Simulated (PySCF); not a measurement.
C4H11B, SMILES BCCCC at its GFN2-xTB optimised geometry (Å):

```
16

B      1.7856    -1.4079     0.0002
C      1.0711    -0.0130     0.0000
C     -0.4595    -0.0130     0.0000
C     -1.0398     1.4002     0.0000
C     -2.5637     1.3908    -0.0103
H      2.9550    -1.4448    -0.0071
H      1.1764    -2.4058     0.0089
H      1.4224     0.5640    -0.8632
H      1.4224     0.5617     0.8649
H     -0.8212    -0.5481    -0.8807
H     -0.8214    -0.5481     0.8806
H     -0.6761     1.9404    -0.8780
H     -0.6877     1.9356     0.8857
H     -2.9550     2.4058    -0.0007
H     -2.9358     0.8877    -0.9006
H     -2.9475     0.8667     0.8628
```

Calculation: PBE/def2-TZVP (PySCF).

Map of the log10 of the electron density (e/bohr³), floored at −4 on the plane z = 1.0 Å:

```
|0000000000000000000000000000000|
|0000000000000000000000000000000|
|0000000000000000000000000000000|
|0000000000000000000000000000000|
|0000111110011110000000000000000|
|0001223322223322100000000000000|
|0012344433344443210000000000000|
|0012445544456665321000000000000|
|0023456655568876432110000000000|
|0123566666679986533322100000000|
|0124567776789986544443210000000|
|0134678877778876555665421000000|
|0135689987667766567876531000000|
|0134689876666766678997532000000|
|0124567765567776678987542100000|
|0013455555578887778886543210000|
|0002334444679987677776543321000|
|0000122234679987666766554432100|
|0000001123567876556666655432100|
|0000000013456655455666665543100|
|0000000002334444455666665543100|
|0000000000122333455665555432100|
|0000000000001123455655544321000|
|0000000000000012345554433211000|
|0000000000000012344444322100000|
|0000000000000001233332210000000|
|0000000000000000112221100000000|
|0000000000000000000100000000000|
|0000000000000000000000000000000|
|0000000000000000000000000000000|
|0000000000000000000000000000000|
```
Scale: ten equal steps from -4.00 (start of '0') to -0.585 (end of '9'), in the order '0123456789'; x runs from -5.00 to 5.00, y from -5.00 (bottom) to 5.00 (top).
